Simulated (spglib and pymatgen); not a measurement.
Total pair distribution g(r) of the ideal crystal, all pairs weighted alike, broadened by a Gaussian of σ = 0.08 Å:

```tsv
r (Å)	g(r)
1.7	0.00
1.8	0.04
1.9	0.64
2.0	2.41
2.1	2.07
2.2	0.86
2.3	1.13
2.4	1.73
2.5	2.15
2.6	2.43
2.7	2.54
2.8	1.06
2.9	0.15
3.0	0.17
3.1	0.16
3.2	0.03
3.3	0.01
3.4	0.13
3.5	0.78
3.6	1.44
3.7	1.27
3.8	1.33
3.9	1.62
4.0	1.66
4.1	1.31
4.2	0.72
4.3	0.54
4.4	0.89
4.5	1.44
4.6	1.34
4.7	1.21
4.8	1.11
4.9	0.90
5.0	0.69
5.1	1.15
5.2	1.17
5.3	0.51
5.4	0.46
5.5	0.71
5.6	0.87
5.7	1.02
5.8	1.47
5.9	1.47
6.0	0.98
```

Question: Pick the candidate that matches the pair distribution.
(A) Cr3C, Pnma (No. 62), a = 5.1904 Å, b = 6.5917 Å, c = 4.4750 Å, α = β = γ = 90.00°
(B) Cr3C2, Cmcm (No. 63), a = 2.8106 Å, b = 9.1828 Å, c = 6.8421 Å, α = β = γ = 90.00°
(C) CrF6, R-3, hexagonal axes (No. 148), a = b = 4.8048 Å, c = 13.1077 Å, α = β = 90.00°, γ = 120.00°
(D) CrTe2, P-3m1 (No. 164), a = b = 3.8633 Å, c = 6.1996 Å, α = β = 90.00°, γ = 120.00°

Answer: A, Cr3C, Pnma (No. 62), a = 5.1904 Å, b = 6.5917 Å, c = 4.4750 Å, α = β = γ = 90.00°

Other candidates: Cr3C2, DFT-relaxed, Materials Project mp-570112; CrTe2, DFT-relaxed, Materials Project mp-685055; CrF6, DFT-relaxed, Materials Project mp-1391848.

Coordinates from mp-1189286 of the Materials Project (computed, not measured). Analysis: spglib and pymatgen, 0.01 Å.
